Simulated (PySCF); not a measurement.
C4H14AlN, triplet, geometry from GFN2-xTB (such geometries of metal compounds can be far from the true shape) (a higher spin typed on purpose: for a closed-shell molecule this is an excited state); M062X/STO-3G run with PySCF.

PySCF was given this input:
```python
from pyscf import gto, scf, dft

mol = gto.Mole()
mol.atom = '''
    Al    1.26522483   -0.09768023    1.35069104
    H     0.96269110   -1.68363731    1.24854830
    H     2.76599797   -0.44413377    0.62153364
    H     2.33581031    1.11430550    0.53148215
    C    -1.98319908   -0.40032117    0.86784726
    C    -1.16589855   -0.69906139   -0.37784145
    N     0.03266084    0.13266517   -0.48253855
    C     0.85102880   -0.35309999   -1.58008628
    C    -0.31110275    1.52771331   -0.69875170
    H    -1.30145698   -0.36783149    1.72463916
    H    -2.50903594    0.54848592    0.79559903
    H    -2.71631998   -1.18700835    1.02406371
    H    -0.82274197   -1.73413215   -0.32102100
    H    -1.78476675   -0.58776105   -1.28214376
    H     1.19461224   -1.35863238   -1.34003334
    H     1.72395345    0.28686064   -1.68980496
    H     0.29735809   -0.37478621   -2.52589938
    H    -0.92675759    1.66126393   -1.59591760
    H    -0.84740729    1.91202951    0.16711028
    H     0.60654401    2.10477956   -0.80637713
'''
mol.basis = 'sto-3g'
mol.spin = 2
mol.verbose = 4
mol.build()

mf = dft.UKS(mol)
mf.xc = 'm062x'
mf.kernel()
mf.analyze()
```

### Question
Write the output that PySCF gives for this input, abridged.

### Answer

```
PySCF version 2.14.0

[INPUT] verbose = 4
[INPUT] num. atoms = 20
[INPUT] num. electrons = 58
[INPUT] charge = 0
[INPUT] spin (= nelec alpha-beta = 2S) = 2
[INPUT] symmetry False subgroup None
[INPUT] Mole.unit = angstrom
[INPUT] Symbol           X                Y                Z      unit          X                Y                Z       unit  Magmom
[...]
nuclear repulsion = 328.372130805198
number of shells = 34
number of NR pGTOs = 144
number of NR cGTOs = 48
basis = sto-3g
ecp = {}

******** <class 'pyscf.dft.uks.UKS'> ********
method = UKS
initial guess = minao
damping factor = 0
level_shift factor = 0
DIIS = <class 'pyscf.scf.diis.CDIIS'>
diis_start_cycle = 1
diis_space = 8
diis_damp = 0
SCF conv_tol = 1e-09
SCF conv_tol_grad = None
SCF max_cycles = 50
direct_scf = True
direct_scf_tol = 1e-13
number electrons alpha = 30  beta = 28
XC library pyscf.dft.libxc version 7.1.2
    S. Lehtola, C. Steigemann, M. J. T. Oliveira, and M. A. L. Marques,  SoftwareX 7, 1–5 (2018)
XC functionals = m062x
    Y. Zhao and D. G. Truhlar,  Theor. Chem. Acc. 120, 215 (2008)
    Y. Zhao and D. G. Truhlar,  Theor. Chem. Acc. 120, 215 (2008)
radial grids:
    Treutler-Ahlrichs [JCP 102, 346 (1995); DOI:10.1063/1.469408] (M4) radial grids

becke partition: Becke, JCP 88, 2547 (1988); DOI:10.1063/1.454033
pruning grids: <function nwchem_prune>
grids dens level: 3
symmetrized grids: False
atomic radii adjust function: <function treutler_atomic_radii_adjust>
small_rho_cutoff = 0
Set gradient conv threshold to 3.16228e-05
tot grids = 226872
init E= -452.775500085747

cycle= 1 E= -452.220267115968  delta_E= 0.555  |g|= 0.156  |ddm|= 3.65
cycle= 2 E= -452.248449870456  delta_E= -0.0282  |g|= 0.058  |ddm|= 0.424
cycle= 3 E= -452.250908213641  delta_E= -0.00246  |g|= 0.0256  |ddm|= 0.116
cycle= 4 E= -452.251406485312  delta_E= -0.000498  |g|= 0.00523  |ddm|= 0.047
cycle= 5 E= -452.251438456587  delta_E= -3.2e-05  |g|= 0.00201  |ddm|= 0.0138
cycle= 6 E= -452.251444486317  delta_E= -6.03e-06  |g|= 0.000645  |ddm|= 0.0058
cycle= 7 E= -452.25144549233  delta_E= -1.01e-06  |g|= 0.000166  |ddm|= 0.00296
cycle= 8 E= -452.251445556301  delta_E= -6.4e-08  |g|= 5.6e-05  |ddm|= 0.000757
cycle= 9 E= -452.251445564468  delta_E= -8.17e-09  |g|= 2.05e-05  |ddm|= 0.000252
cycle= 10 E= -452.251445565606  delta_E= -1.14e-09  |g|= 8.11e-06  |ddm|= 9.05e-05
cycle= 11 E= -452.2514455658  delta_E= -1.93e-10  |g|= 2.51e-06  |ddm|= 4.27e-05
[...]
converged SCF energy = -452.251445565815  <S^2> = 2.0080095  2S+1 = 3.005335
Total Energy =                        -452.251445565814549
[...]
spin_pop of  13 H 1s        0.00113
spin_pop of  14 H 1s       -0.00036
spin_pop of  15 H 1s       -0.00045
spin_pop of  16 H 1s        0.00281
spin_pop of  17 H 1s       -0.00042
spin_pop of  18 H 1s       -0.00048
spin_pop of  19 H 1s       -0.00142
 ** Mulliken Spin Density (per atom)  **
spin density of  0 Al =      0.80497
spin density of  1 H =      0.15554
spin density of  2 H =      0.47659
spin density of  3 H =      0.53756
spin density of  4 C =      0.01048
spin density of  5 C =      0.00001
spin density of  6 N =      0.01226
spin density of  7 C =      0.00135
spin density of  8 C =      0.00473
spin density of  9 H =     -0.00338
spin density of  10 H =     -0.00037
spin density of  11 H =     -0.00019
spin density of  12 H =     -0.00037
spin density of  13 H =      0.00113
spin density of  14 H =     -0.00036
spin density of  15 H =     -0.00045
spin density of  16 H =      0.00281
spin density of  17 H =     -0.00042
spin density of  18 H =     -0.00048
spin density of  19 H =     -0.00142
 ** Mulliken pop alpha/beta on meta-lowdin orthogonal AOs **
 ** Mulliken pop       alpha | beta **
In total            30.00000 | 28.00000
 ** Mulliken atomic charges   ( Nelec_alpha | Nelec_beta ) **
charge of  0Al =      0.42781  (     6.68858      5.88361 )
charge of  1H =     -0.29369  (     0.72461      0.56907 )
charge of  2H =     -0.13652  (     0.80656      0.32997 )
charge of  3H =     -0.20666  (     0.87211      0.33455 )
charge of  4C =     -0.13661  (     3.07354      3.06307 )
charge of  5C =     -0.00322  (     3.00161      3.00160 )
charge of  6N =     -0.10408  (     3.55817      3.54591 )
charge of  7C =     -0.06684  (     3.03409      3.03274 )
charge of  8C =     -0.07002  (     3.03737      3.03264 )
charge of  9H =      0.05370  (     0.47146      0.47484 )
charge of  10H =      0.04473  (     0.47745      0.47782 )
charge of  11H =      0.05545  (     0.47218      0.47237 )
charge of  12H =      0.06341  (     0.46811      0.46848 )
charge of  13H =      0.03627  (     0.48243      0.48130 )
charge of  14H =      0.06620  (     0.46672      0.46708 )
charge of  15H =      0.06544  (     0.46706      0.46751 )
charge of  16H =      0.04110  (     0.48086      0.47805 )
charge of  17H =      0.04329  (     0.47815      0.47856 )
charge of  18H =      0.05517  (     0.47218      0.47266 )
charge of  19H =      0.06505  (     0.46676      0.46818 )
Dipole moment(X, Y, Z, Debye): -3.38580,  1.48953, -1.90886
```
